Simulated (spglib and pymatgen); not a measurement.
# CrSiTe₃ structure problem

```
CELL_PARAMETERS angstrom
      3.41526     1.97180     7.25768
     -3.41526     1.97180     7.25768
      0.00000    -3.94360     7.25768
ATOMIC_POSITIONS crystal
  Cr 0.33382 0.33382 0.33382
  Cr 0.66618 0.66618 0.66618
  Si 0.94780 0.94780 0.94780
  Si 0.05220 0.05220 0.05220
  Te 0.56025 0.92236 0.27881
  Te 0.43975 0.07764 0.72119
  Te 0.92236 0.27881 0.56025
  Te 0.07764 0.72119 0.43975
  Te 0.27881 0.56025 0.92236
  Te 0.72119 0.43975 0.07764
```

### Question
Give the reciprocal lattice vectors (with 2π) and the volume of the Brillouin zone.

### Answer
rows in 1/Å:
```
 0.9199   0.5311   0.2886
-0.9199   0.5311   0.2886
 0.0000  -1.0622   0.2886
```

Zone volume 0.8459 Å⁻³.

### Question
How many irreducible k-points remain of a Γ-centred 6×6×6 mesh, with time reversal?

### Answer
40 of 216.

Structure: Materials Project mp-3779, relaxed with DFT. Analysis: spglib and pymatgen, 0.01 Å.
